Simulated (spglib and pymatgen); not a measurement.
Space group Pnma (No. 62); a = 11.728 Å, b = 3.998 Å, c = 10.309 Å, α = β = γ = 90.00°

| atom | site | symmetry | x | y | z |
|---|---|---|---|---|---|
| Sc | 4c | .m. | 0.0187 | 0.2500 | 0.8769 |
| Sc | 4c | .m. | 0.1044 | 0.2500 | 0.5778 |
| Sc | 4c | .m. | 0.2020 | 0.7500 | 0.3391 |
| Si | 4c | .m. | 0.3223 | 0.2500 | 0.4848 |
| Si | 4c | .m. | 0.3427 | 0.2500 | 0.2476 |
| Si | 4c | .m. | 0.0454 | 0.2500 | 0.3061 |
| Ru | 4c | .m. | 0.1775 | 0.2500 | 0.1093 |

Problem. List the strongest reflections for Cu Kα1 radiation (λ = 1.54056 Å).

Solution. Simulated powder pattern, Cu Kα1, λ = 1.54056 Å (kinematic, ideal powder, no thermal factors, no anomalous dispersion; the 30 strongest lines at most, above 1 %, up to 2θ = 90°):

| 2θ (°) | I/Imax (%) | hkl |
|---|---|---|
| 11.42 | 20 | (101) |
| 15.10 | 13 | (200) |
| 17.38 | 7.4 | (201) |
| 18.79 | 23 | (102) |
| 24.33 | 8.3 | (301) |
| 25.04 | 14 | (111) |
| 26.97 | 16 | (210) |
| 31.70 | 10 | (401) |
| 32.16 | 6.7 | (212) |
| 33.18 | 11 | (311) |
| 34.78 | 11 | (004) |
| 35.25 | 33 | (113) |
| 35.64 | 11 | (104) |
| 36.54 | 100 | (312) |
| 37.74 | 22 | (213) |
| 39.36 | 15 | (501) |
| 40.40 | 22 | (403) |
| 42.30 | 10 | (502) |
| 42.40 | 7.7 | (114) |
| 44.55 | 23 | (214) |
| 45.32 | 33 | (020) |
| 46.41 | 7.3 | (600) |
| 46.66 | 6.7 | (205) |
| 50.36 | 7.1 | (115) |
| 60.53 | 6.8 | (711) |
| 61.56 | 7.2 | (521) |
| 62.32 | 11 | (423) |
| 69.87 | 6.6 | (217) |
| 77.06 | 9.8 | (715) |
| 77.90 | 9.6 | (332) |

Coordinates from mp-1193608 of the Materials Project (computed, not measured). Analysis: spglib and pymatgen, 0.01 Å.
